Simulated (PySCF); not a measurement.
C4H9O2 (SMILES CC[OH+]C(C)=O), charge +1, singlet, geometry from GFN2-xTB, with bond 13-5 at 1.8 times its length; HF/STO-3G (PySCF).

The PySCF input:
```python
from pyscf import gto, scf

mol = gto.M(
    atom='''
C    -2.318434    0.284398    1.241964
C    -1.450109   -0.125255    0.075443
O    -0.054521   -0.210061    0.519669
C     1.075347   -0.014708   -0.639011
C     2.369255   -0.155195    0.000790
O     0.630971    0.157468   -1.689955
H    -2.238757   -0.427248    2.060315
H    -3.355387    0.305052    0.918656
H    -2.062861    1.281192    1.597726
H    -1.704092   -1.120883   -0.292526
H    -1.513858    0.589764   -0.750234
H     0.073174    0.409096    1.267859
H     2.393503   -1.675362    1.241048
H     3.127627   -0.296071   -0.769992
H     2.623483    0.744142    0.565550
''',
    basis='sto-3g',
    charge=1,
    spin=0,
    verbose=4,
)

mf = scf.RHF(mol)
mf.kernel()
mo_i, mo_e, stable_i, stable_e = mf.stability(internal=True, external=True, return_status=True, nroots=6, tol=1e-6)
print('internally stable:', stable_i, ' externally stable:', stable_e)
if not stable_e:
    umf = mf.to_uhf() if not hasattr(mf, 'xc') else mf.to_uks()
    umf.scf_summary = {}
    umf.kernel(umf.make_rdm1(mo_e, umf.mo_occ))
```

Problem. Predict the main parts of the log of this PySCF run.

Solution. 
```
PySCF version 2.14.0

[INPUT] verbose = 4
[INPUT] num. atoms = 15
[INPUT] num. electrons = 48
[INPUT] charge = 1
[INPUT] spin (= nelec alpha-beta = 2S) = 0
[INPUT] symmetry False subgroup None
[INPUT] Mole.unit = angstrom
[INPUT] Symbol           X                Y                Z      unit          X                Y                Z       unit  Magmom
[INPUT]  1 C     -2.318434000000   0.284398000000   1.241964000000 AA   -4.381205297880   0.537434330374   2.346971816569 Bohr   0.0
[INPUT]  2 C     -1.450109000000  -0.125255000000   0.075443000000 AA   -2.740308860767  -0.236697645732   0.142566608016 Bohr   0.0
[INPUT]  3 O     -0.054521000000  -0.210061000000   0.519669000000 AA   -0.103029758037  -0.396957759452   0.982032085427 Bohr   0.0
[INPUT]  4 C      1.075347000000  -0.014708000000  -0.639011000000 AA    2.032111318873  -0.027794091840  -1.207555780584 Bohr   0.0
[INPUT]  5 C      2.369255000000  -0.155195000000   0.000790000000 AA    4.477243069256  -0.293276045902   0.001492883638 Bohr   0.0
[INPUT]  6 O      0.630971000000   0.157468000000  -1.689955000000 AA    1.192362382543   0.297571393383  -3.193552112839 Bohr   0.0
[INPUT]  7 H     -2.238757000000  -0.427248000000   2.060315000000 AA   -4.230637589453  -0.807381707268   3.893431080333 Bohr   0.0
[INPUT]  8 H     -3.355387000000   0.305052000000   0.918656000000 AA   -6.340762471926   0.576464733751   1.736008242688 Bohr   0.0
[INPUT]  9 H     -2.062861000000   1.281192000000   1.597726000000 AA   -3.898242323046   2.421101992984   3.019264562097 Bohr   0.0
[INPUT] 10 H     -1.704092000000  -1.120883000000  -0.292526000000 AA   -3.220267171062  -2.118161887681  -0.552794024315 Bohr   0.0
[INPUT] 11 H     -1.513858000000   0.589764000000  -0.750234000000 AA   -2.860777011482   1.114492438128  -1.417736789337 Bohr   0.0
[INPUT] 12 H      0.073174000000   0.409096000000   1.267859000000 AA    0.138278819439   0.773079398655   2.395906274565 Bohr   0.0
[INPUT] 13 H      2.393503000000  -1.675362000000   1.241048000000 AA    4.523065148325  -3.165975339504   2.345240827439 Bohr   0.0
[INPUT] 14 H      3.127627000000  -0.296071000000  -0.769992000000 AA    5.910358449795  -0.559493103426  -1.455073998106 Bohr   0.0
[INPUT] 15 H      2.623483000000   0.744142000000   0.565550000000 AA    4.957664362452   1.406224577786   1.068734609748 Bohr   0.0

nuclear repulsion = 247.912554872612
number of shells = 27
number of NR pGTOs = 117
number of NR cGTOs = 39
basis = sto-3g
ecp = {}

******** <class 'pyscf.scf.hf.RHF'> ********
method = RHF
initial guess = minao
damping factor = 0
level_shift factor = 0
DIIS = <class 'pyscf.scf.diis.CDIIS'>
diis_start_cycle = 1
diis_space = 8
diis_damp = 0
SCF conv_tol = 1e-09
SCF conv_tol_grad = None
SCF max_cycles = 50
direct_scf = True
direct_scf_tol = 1e-13
Set gradient conv threshold to 3.16228e-05
Initial guess from minao.
init E= -303.307246947791
cycle= 1 E= -301.943355090248  delta_E= 1.36  |g|= 0.738  |ddm|= 4.56
cycle= 2 E= -302.036726898273  delta_E= -0.0934  |g|= 0.622  |ddm|= 1.45
cycle= 3 E= -302.131339785649  delta_E= -0.0946  |g|= 0.0662  |ddm|= 0.652
cycle= 4 E= -302.133712678311  delta_E= -0.00237  |g|= 0.0284  |ddm|= 0.12
cycle= 5 E= -302.134311536124  delta_E= -0.000599  |g|= 0.0116  |ddm|= 0.0656
cycle= 6 E= -302.134459281154  delta_E= -0.000148  |g|= 0.00452  |ddm|= 0.0378
cycle= 7 E= -302.134478860982  delta_E= -1.96e-05  |g|= 0.00102  |ddm|= 0.0166
cycle= 8 E= -302.134479570955  delta_E= -7.1e-07  |g|= 0.000247  |ddm|= 0.00267
cycle= 9 E= -302.134479620855  delta_E= -4.99e-08  |g|= 7.26e-05  |ddm|= 0.00071
cycle= 10 E= -302.134479626351  delta_E= -5.5e-09  |g|= 3.49e-05  |ddm|= 0.000197
cycle= 11 E= -302.134479628258  delta_E= -1.91e-09  |g|= 1.54e-05  |ddm|= 0.000141
cycle= 12 E= -302.134479628649  delta_E= -3.91e-10  |g|= 4.64e-06  |ddm|= 7.8e-05
Extra cycle  E= -302.134479628662  delta_E= -1.33e-11  |g|= 2.71e-06  |ddm|= 9.24e-06
converged SCF energy = -302.134479628662
rhf_internal: lowest eigs of H = [0.91253077 1.2216669  1.44655644 1.5828674  1.61500655 1.6535977 ]
<class 'pyscf.scf.hf.RHF'> wavefunction is stable in the internal stability analysis
rhf_real2complex: lowest eigs of H = [0.1850712  0.20604336 0.33262787 0.34993872 0.37190857 0.38570162]
<class 'pyscf.scf.hf.RHF'> wavefunction is stable in the real -> complex stability analysis
rhf_external: lowest eigs of H = [-0.20397993  0.01344235  0.13550779  0.22432321  0.26467631  0.33503518]
<class 'pyscf.scf.hf.RHF'> wavefunction has an RHF/RKS -> UHF/UKS instability
internally stable: True  externally stable: False

******** <class 'pyscf.scf.uhf.UHF'> ********
method = UHF
initial guess = minao
damping factor = 0
level_shift factor = 0
DIIS = <class 'pyscf.scf.diis.CDIIS'>
diis_start_cycle = 1
diis_space = 8
diis_damp = 0
SCF conv_tol = 1e-09
SCF conv_tol_grad = None
SCF max_cycles = 50
direct_scf = True
direct_scf_tol = 1e-13
number electrons alpha = 24  beta = 24
Set gradient conv threshold to 3.16228e-05
init E= -301.972997285379
cycle= 1 E= -302.14199555207  delta_E= -0.169  |g|= 0.141  |ddm|= 0.763
cycle= 2 E= -302.178648483196  delta_E= -0.0367  |g|= 0.0565  |ddm|= 0.318
cycle= 3 E= -302.184762405578  delta_E= -0.00611  |g|= 0.0299  |ddm|= 0.155
cycle= 4 E= -302.185733606919  delta_E= -0.000971  |g|= 0.0134  |ddm|= 0.0506
cycle= 5 E= -302.186281112837  delta_E= -0.000548  |g|= 0.00937  |ddm|= 0.0421
cycle= 6 E= -302.186649743347  delta_E= -0.000369  |g|= 0.00797  |ddm|= 0.0365
cycle= 7 E= -302.187063258736  delta_E= -0.000414  |g|= 0.00684  |ddm|= 0.0446
cycle= 8 E= -302.187778531078  delta_E= -0.000715  |g|= 0.00256  |ddm|= 0.129
cycle= 9 E= -302.187796454354  delta_E= -1.79e-05  |g|= 0.00157  |ddm|= 0.00805
cycle= 10 E= -302.187815946941  delta_E= -1.95e-05  |g|= 0.00077  |ddm|= 0.0277
cycle= 11 E= -302.187816932452  delta_E= -9.86e-07  |g|= 0.000569  |ddm|= 0.0129
cycle= 12 E= -302.187819056828  delta_E= -2.12e-06  |g|= 0.000339  |ddm|= 0.0114
cycle= 13 E= -302.187819643268  delta_E= -5.86e-07  |g|= 0.000194  |ddm|= 0.00677
cycle= 14 E= -302.187819955291  delta_E= -3.12e-07  |g|= 5.06e-05  |ddm|= 0.00355
cycle= 15 E= -302.187819974461  delta_E= -1.92e-08  |g|= 1.5e-05  |ddm|= 0.000712
cycle= 16 E= -302.187819975022  delta_E= -5.61e-10  |g|= 6.67e-06  |ddm|= 6.11e-05
Extra cycle  E= -302.1878199751  delta_E= -7.75e-11  |g|= 4.61e-06  |ddm|= 1.38e-05
converged SCF energy = -302.1878199751  <S^2> = 0.88029311  2S+1 = 2.1263049
```
